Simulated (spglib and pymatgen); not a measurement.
**Ca₃SiO₅: a form to analyse**

Ca3SiO5: trigonal, a = 7.1798 Å, b = 7.1798 Å, c = 25.4651 Å, α = 90.00°, β = 90.00°, γ = 120.00°.

### Question
Give the spacings of the planes (2 -2 1) and (131) and the angle between them.

### Answer
d(2 -2 1) = 3.086 Å, d(131) = 1.721 Å, angle between normals 105.5°; both lie in the zone [-5 -1 8].

### Question
Give the spacings of the planes (-2 -1 3) and (-2 0 3) and the angle between them.

### Answer
d(-2 -1 3) = 2.265 Å, d(-2 0 3) = 2.919 Å, angle between normals 18.8°; both lie in the zone [-3 0 -2].

### Question
Give the spacings of the planes (-1 0 1) and (-2 3 0) and the angle between them.

### Answer
d(-1 0 1) = 6.040 Å, d(-2 3 0) = 2.350 Å, angle between normals 79.4°; both lie in the zone [-3 -2 -3].

Coordinates from mp-558273 of the Materials Project (computed, not measured). Worked out with spglib and pymatgen to 0.01 Å.
